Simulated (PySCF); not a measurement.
Gas-phase reaction: 3 ZnF₂ + 2 CF → 3 Zn + 2 CF₄

Method: PySCF energies plus ideal-gas RRHO corrections (1 bar). † marks an energy on the PBE0/def2-TZVP geometry and frequencies. MP2 and CCSD(T) freeze the core. Open shells (unrestricted): CF (multiplicity 2); the rest are closed-shell singlets. Spin-orbit splitting is ignored; it lowers the true energy and changes the entropy of CF. Zn: all electrons, no relativistic terms. MP2 isn't extrapolated to the basis-set limit. CCSD(T) isn't extrapolated to the basis-set limit.

CCSD(T)/def2-SVP† gives ΔH°(298 K) = -565 kJ.

Problem. What do r2SCAN/def2-TZVP†, PBE0/def2-SVP†, MP2/def2-TZVPP† give?

Solution. r2SCAN/def2-TZVP†: -471 kJ; PBE0/def2-SVP†: -665 kJ; MP2/def2-TZVPP†: -461 kJ. For scale, ΔH°(298 K) is -565 kJ at this level, -503 kJ at ωB97M-V/def2-TZVP†, and runs from -704 to -266 kJ over the 19 levels computed.
